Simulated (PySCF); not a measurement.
Gas-phase reaction: WO3 + H2O2 ⇌ WO2(OH)2 + O

Energies from PySCF, thermal terms from the rigid-rotor harmonic-oscillator model, ideal gas at 1 bar. S°(298 K) at PBE0/def2-TZVP differs from the NASA 1993 table for H2O2 (-8 J/mol/K); whether the harmonic model or the table's entry is off was not settled. † marks an energy on the PBE0/def2-TZVP geometry and frequencies. CCSD(T) freezes the core. Open shells (unrestricted): O (multiplicity 3, electronic degeneracy 9); the rest are closed-shell singlets. Spin-orbit splitting is ignored; it lowers the true energy and changes the entropy of O. B3LYP is the form with VWN-RPA correlation. W: scalar-relativistic def2 core potential, no spin-orbit coupling. No R ln 2 is added for the mirror-image form of H2O2, WO2(OH)2. CCSD(T) isn't extrapolated to the basis-set limit; its ΔH°(298 K) is -223.4 kJ in def2-SVP and -217.6 kJ in def2-TZVPP. The harmonic model lacks anharmonicity and excited electronic states, which grow with temperature; levels with a mode under 35 cm⁻¹ are left out. Internal rotation in H2O2 is treated as a harmonic vibration of one conformer, which makes the entropy rough. Warning, large T1 diagnostic: WO2(OH)2, WO3 (CCSD(T)/def2-SVP†).

ΔH° and ΔS° at 298 K: B3LYP/def2-TZVP† -196 kJ, -16 J/K; BLYP/def2-TZVP† -141 kJ, -16 J/K; CCSD(T)/def2-SVP† -223 kJ, -16 J/K.

Problem. With the heat capacities included, give log10 K (1 bar) at 600, 1200, 1400, 1600, 2500 K from B3LYP/def2-TZVP†, BLYP/def2-TZVP†, CCSD(T)/def2-SVP†.

Solution. 
| T (K) | B3LYP/def2-TZVP† | BLYP/def2-TZVP† | CCSD(T)/def2-SVP† |
|---|---|---|---|
| 600 | 16.4 | 11.7 | 18.8 |
| 1200 | 8.4 | 6.0 | 9.6 |
| 1400 | 7.3 | 5.3 | 8.3 |
| 1600 | 6.5 | 4.7 | 7.4 |
| 2500 | 4.5 | 3.4 | 5.1 |
